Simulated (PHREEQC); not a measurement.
Predominance of Ag at 25 °C: total Ag 0.002 mol/kgw, in an inert sodium salt; pH is set by adding NaOH or an inert acid, and the ionic strength runs from 0.018 to 0.15 mol/kgw over the map. No CO2 enters from the air. The second axis is pe, inside the stability field of water, with full redox equilibrium. The run lets Ag2O, AgMetal precipitate or redissolve, and no other solid.  Each point names the form that holds most of the Ag.

The numbers come from PHREEQC with the ion-association model, wateq4f.dat.

Question: Which form predominates at each of these points? (1) pH 9, pe 2 (Eh 0.12 V); (2) pH 3, pe 12 (Eh 0.71 V); (3) pH 1, pe 18 (Eh 1.06 V).

Answer: (1) AgMetal (solid); (2) Ag+; (3) Ag+.

Phases and species missing from the database can't appear, and slow reactions may keep a real system off this map.
